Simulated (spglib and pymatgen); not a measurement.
**LaHgPd: one structure**

This cell was written in a non-standard basis with a shifted origin.

```yaml
crystal:
  lattice:
    - [3.30212, -7.21726, -3.83707]
    - [1.63306, -2.79131, 2.41282]
    - [-5.23799, -3.63338, 6.08917]
  atoms:
    - { symbol: Hg, position: [0.23773, 0.83721, 0.60536] }
    - { symbol: Hg, position: [0.75649, 0.05907, 0.86474] }
    - { symbol: Hg, position: [0.49711, 0.83721, 0.34598] }
    - { symbol: La, position: [0.89767, 0.67727, 0.60536] }
    - { symbol: La, position: [0.09655, 0.87895, 0.20480] }
    - { symbol: La, position: [0.49711, 0.67727, 0.00592] }
    - { symbol: Pd, position: [0.83044, 0.57783, 0.27202] }
    - { symbol: Pd, position: [0.49711, 0.07783, 0.60536] }
    - { symbol: Pd, position: [0.16378, 0.57783, 0.93869] }
```

### Question
Determine the space group and list the independent atoms.

### Answer
Hexagonal, point group -6m2, Pearson symbol hP9; the primitive cell holds 9 atoms. Sites, in one of the equivalent choices of origin:

Space group P-62m (No. 189); a = b = 7.838 Å, c = 4.035 Å, α = β = 90.00°, γ = 120.00°

```json
[
 {"atom": "La", "site": "3g", "symmetry": "m2m", "x": "0.4006", "y": "0.4006", "z": "0.5000"},
 {"atom": "Hg", "site": "3f", "symmetry": "m2m", "x": "0.0000", "y": "0.2594", "z": "0.0000"},
 {"atom": "Pd", "site": "2c", "symmetry": "-6..", "x": "0.3333", "y": "0.6667", "z": "0.0000"},
 {"atom": "Pd", "site": "1b", "symmetry": "-62m", "x": "0.0000", "y": "0.0000", "z": "0.5000"}
]
```

Coordinates from mp-1079780 of the Materials Project (computed, not measured). By spglib and pymatgen, symprec 0.01 Å.
